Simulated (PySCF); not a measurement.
Gas-phase reaction: InI + H2 = InH + HI

Method: PySCF energies (xtb for GFN2) plus ideal-gas RRHO corrections (1 bar). † marks an energy on the PBE0/def2-TZVP geometry and frequencies; other levels use their own. CCSD(T) freezes the core. All species are closed-shell singlets. B3LYP is the form with VWN-RPA correlation. I, In: scalar-relativistic def2 core potential, no spin-orbit coupling. InH: computed as isolated molecules; such fragments, hydroxides, amides, oligomers or adducts are transient or little studied in the gas. CCSD(T) isn't extrapolated to the basis-set limit; its ΔH°(298 K) is 194.7 kJ in def2-SVP and 198.4 kJ in def2-TZVPP. The harmonic model lacks anharmonicity and excited electronic states, which grow with temperature; levels with a mode under 35 cm⁻¹ are left out.

```csv
level,"ΔE electronic, kJ","ΔH°(298 K), kJ","ΔS°(298 K), J/K","ΔG°(800 K), kJ"
B3LYP/def2-TZVP†,211,205,16,194
BLYP/def2-TZVP†,211,205,16,194
CCSD(T)/def2-SVP†,201,195,16,184
CCSD(T)/def2-TZVPP†,205,198,16,187
GFN2-xTB,190,186,17,173
HF/def2-TZVP†,205,199,16,188
PBE0/def2-SVP†,209,203,16,192
PBE0/def2-TZVP,213,207,16,195
r2SCAN/def2-TZVP†,221,215,16,204
ωB97M-V/def2-TZVP†,207,201,16,190
ωB97X-V/def2-TZVP†,207,201,16,190
```
ΔH° is lowest at GFN2-xTB and highest at r2SCAN/def2-TZVP†. No reference value is set beside these.
